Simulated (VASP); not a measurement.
**Shielding tensors and field gradients of KCl (Sylvite)**

Wanted: the shieldings and field gradients at the nuclei of KCl (Sylvite). The cell is of the rock-salt type, one of the forms listed for this formula, which need not be the common one. The start is a cell from a database of measured crystal structures.

Method: PBE; plane waves and PAW (K_sv, Cl), in the first sound run; inputs show where later runs differ, in VASP 6.6.1.

### Step 1. Starting point

The structure is cubic, space group Fm-3m (No. 225). Conventional cell: a = 6.293 Å, b = 6.293 Å, c = 6.293 Å, α = 90.00°, β = 90.00°, γ = 90.00°. Nearest to K lie 6 Cl at 3.15 Å. Nearest to Cl lie 6 K at 3.15 Å. Farther neighbours and most contacts between anions are not listed.

Coordinates:

```cif
data_structure
_symmetry_space_group_name_H-M 'P 1'
_symmetry_Int_Tables_number 1
_cell_length_a 4.4498
_cell_length_b 4.4498
_cell_length_c 4.4498
_cell_angle_alpha 60.000
_cell_angle_beta 60.000
_cell_angle_gamma 60.000
_cell_volume 62.30
loop_
_atom_site_label
_atom_site_type_symbol
_atom_site_fract_x
_atom_site_fract_y
_atom_site_fract_z
_atom_site_occupancy
K1 K 0.00000 0.00000 0.00000 1
Cl2 Cl 0.50000 0.50000 0.50000 1
```

### Step 2. Ground state

A ground-state run shows first whether the cell has a gap, which the next steps need; its size sets how fine their mesh has to be.

Input file INCAR:

```
SYSTEM = KCl
PREC = Accurate
ENCUT = 400
EDIFF = 1E-07
NELM = 100
ISMEAR = 0
SIGMA = 0.01
LREAL = .FALSE.
ALGO = Normal
GGA = PE
NBANDS = 14
LORBIT = 11
LWAVE = .FALSE.
LCHARG = .FALSE.
KPAR = 2
```

Input file POSCAR:

```
KCl
1.0
    0.0000000000      3.1464700000      3.1464700000
    3.1464700000      0.0000000000      3.1464700000
    3.1464700000      3.1464700000      0.0000000000
K Cl
1 1
Direct
    0.0000000000      0.0000000000      0.0000000000
    0.5000000000      0.5000000000      0.5000000000
```

Input file KPOINTS:

```
Automatic mesh
0
Gamma
5 5 5
0 0 0
```

PAW data sets: K_sv and Cl (PBE family, release 64).

Started as:

```console
$ mpirun -np 2 vasp_std
```

The program printed:

```text
[banner, memory and clock lines left out]
running    2 mpi-ranks, on    1 nodes
 distrk:  each k-point on    1 cores,    2 groups
 distr:  one band on    1 cores,    1 groups

 POSCAR found type information on POSCAR K Cl
 POSCAR found :  2 types and       2 ions
 LDA part: xc-table for (Slater+PW92), standard interpolation
 POSCAR, INCAR and KPOINTS ok, starting setup
 FFT: planning ... GRIDC
 FFT: planning ... GRID_SOFT
 FFT: planning ... GRID
 WAVECAR not read
 entering main loop
       N       E                     dE             d eps       ncg     rms          rms(c)
DAV:   1     0.833990863161E+02    0.83399E+02   -0.59271E+03   280   0.818E+02
DAV:   2    -0.253929378239E+01   -0.85938E+02   -0.81603E+02   360   0.227E+02
DAV:   3    -0.693903306741E+01   -0.43997E+01   -0.43813E+01   370   0.466E+01
DAV:   4    -0.709419429626E+01   -0.15516E+00   -0.15507E+00   428   0.811E+00
DAV:   5    -0.709531935972E+01   -0.11251E-02   -0.11250E-02   382   0.781E-01    0.333E+00
DAV:   6    -0.680486198549E+01    0.29046E+00   -0.46491E-01   334   0.348E+00    0.273E+00
DAV:   7    -0.678967332456E+01    0.15189E-01   -0.11369E-01   370   0.189E+00    0.157E+00
DAV:   8    -0.680214230544E+01   -0.12469E-01   -0.18923E-02   364   0.100E+00    0.178E-01
DAV:   9    -0.680292782315E+01   -0.78552E-03   -0.85536E-04   364   0.189E-01    0.993E-02
DAV:  10    -0.680355000260E+01   -0.62218E-03   -0.63279E-04   304   0.165E-01    0.165E-02
DAV:  11    -0.680355550565E+01   -0.55030E-05   -0.20854E-05   372   0.281E-02    0.109E-02
DAV:  12    -0.680355755963E+01   -0.20540E-05   -0.42882E-06   310   0.133E-02    0.230E-03
DAV:  13    -0.680355778537E+01   -0.22573E-06   -0.47971E-07   308   0.495E-03    0.502E-04
DAV:  14    -0.680355784171E+01   -0.56340E-07   -0.48899E-08   274   0.154E-03
   1 F= -.68035578E+01 E0= -.68035578E+01  d E =-.163815E-12
```

Wall time 2.6 s (2 MPI ranks of Intel Xeon 6975P-C (Granite Rapids), shared host); peak memory 0.28 GiB; 4.4 s of CPU time.

The logs omit lines about the potential files and the build; timing stands in the text.

Parts of OUTCAR (step 2):

```text
ion  position               nearest neighbor table
   1  0.000  0.000  0.000-   2 3.15   2 3.15   2 3.15   2 3.15   2 3.15   2 3.15
   2  0.500  0.500  0.500-   1 3.15   1 3.15   1 3.15   1 3.15   1 3.15   1 3.15

  LATTYP: Found a face centered cubic cell.
 ALAT       =     6.2929400000

 Subroutine GETGRP returns: Found 48 space group operations
 (whereof 48 operations were pure point group operations)

The static configuration has the point symmetry O_h .

 Found     10 irreducible k-points:

   k-points           NKPTS =     10   k-points in BZ     NKDIM =     10   number of bands    NBANDS=     14

   dimension x,y,z NGX =    30 NGY =   30 NGZ =   30
   dimension x,y,z NGXF=    60 NGYF=   60 NGZF=   60

   ENCUT  =  400.0 eV  29.40 Ry    5.42 a.u.   7.26  7.26  7.26*2*pi/ulx,y,z

   NELECT =      16.0000    total number of electrons

 k-points in reciprocal lattice and weights: Automatic mesh
   0.00000000  0.00000000  0.00000000       0.008
   0.20000000  0.00000000  0.00000000       0.064
   0.40000000  0.00000000  0.00000000       0.064
   0.20000000  0.20000000  0.00000000       0.048
   0.40000000  0.20000000  0.00000000       0.192
  -0.40000000  0.20000000  0.00000000       0.192
  -0.20000000  0.20000000  0.00000000       0.096
   0.40000000  0.40000000  0.00000000       0.048
  -0.40000000  0.40000000  0.00000000       0.096
  -0.40000000  0.40000000  0.20000000       0.192

 average (electrostatic) potential at core
       1 -36.3014       2 -94.3694

 E-fermi :  -1.7956

 k-point     1 :       0.0000    0.0000    0.0000
  band No.  band energies     occupation
    ...
      4     -12.5000      2.00000
      5     -12.5000      2.00000
      6      -1.8410      2.00000
      7      -1.8410      2.00000
      8      -1.8410      2.00000
      9       3.3450      0.00000
     10       6.5391      0.00000
     11       6.5391      0.00000
     12       6.5391      0.00000
     13       7.4160      0.00000
    ...

 k-point     2 :       0.2000    0.0000    0.0000
  band No.  band energies     occupation
    ...
      4     -12.5033      2.00000
      5     -12.4114      2.00000
      6      -2.2632      2.00000
      7      -1.9584      2.00000
      8      -1.9584      2.00000
      9       4.2188      0.00000
     10       6.3376      0.00000
     11       7.0297      0.00000
     12       7.0297      0.00000
     13       7.9430      0.00000
    ...

 k-point     3 :       0.4000    0.0000    0.0000
  band No.  band energies     occupation
    ...
      4     -12.5085      2.00000
      5     -12.2807      2.00000
      6      -2.8118      2.00000
      7      -2.1364      2.00000
      8      -2.1364      2.00000
      9       5.5563      0.00000
     10       6.6002      0.00000
     11       8.2741      0.00000
     12       8.2741      0.00000
     13       9.1455      0.00000
    ...

  Total        0.3059524      0.3059524      0.3059524      0.0000000     -0.0000000      0.0000000
  in kB        7.8679867      7.8679867      7.8679867      0.0000000     -0.0000000      0.0000000
  external PRESSURE =       7.8679867 kB  Pullay stress =       0.0000000 kB

  energy-cutoff  :      400.00
  volume of cell :       62.30
      direct lattice vectors                 reciprocal lattice vectors
     0.000000000  3.146470000  3.146470000    -0.158908237  0.158908237  0.158908237
     3.146470000  0.000000000  3.146470000     0.158908237 -0.158908237  0.158908237
     3.146470000  3.146470000  0.000000000     0.158908237  0.158908237 -0.158908237

 POSITION                                       TOTAL-FORCE (eV/Angst)
 -----------------------------------------------------------------------------------
      0.00000      0.00000      0.00000        -0.000000      0.000000     -0.000000
      3.14647      3.14647      3.14647         0.000000     -0.000000      0.000000
 -----------------------------------------------------------------------------------
    total drift:                                0.000000      0.000000      0.000000

  FREE ENERGIE OF THE ION-ELECTRON SYSTEM (eV)
  ---------------------------------------------------
  free  energy   TOTEN  =        -6.8035578417 eV

  energy  without entropy=       -6.8035578417  energy(sigma->0) =       -6.80355784

 total charge
# of ion       s       p       d       tot
------------------------------------------
    1        1.957   5.581   0.025   7.563
    2        1.588   3.569   0.000   5.157
--------------------------------------------------
tot          3.545   9.150   0.025  12.721

[... 3 further parts left out ...]
```

The gap is read on the k-mesh alone, so it is an upper bound where the band edges lie off the mesh.

Numbers from this step:

```yaml
free_energy_toten: -6.804 eV
fermi_energy: -1.796 eV
pressure: 0.7868 GPa
gap_on_the_k_mesh: 5.186 eV
least_direct_gap_on_the_k_mesh: 5.186 eV
```

The cell has a gap of 5.19 eV on this mesh.

[end of part 1 of 3]

[Lines on the potential files, build, host, timing and source positions are cut from VASP's logs without a mark.]

[Logs are printed without paths, hosts, clocks, repeated set-up lines and the standing remarks that a program may print on its own settings, such as how far it seeks lower states.]

[Hosts, paths, dates, database ids (printed as entryN), source tags and the programs' standing remarks are cut or masked in the printed files.]
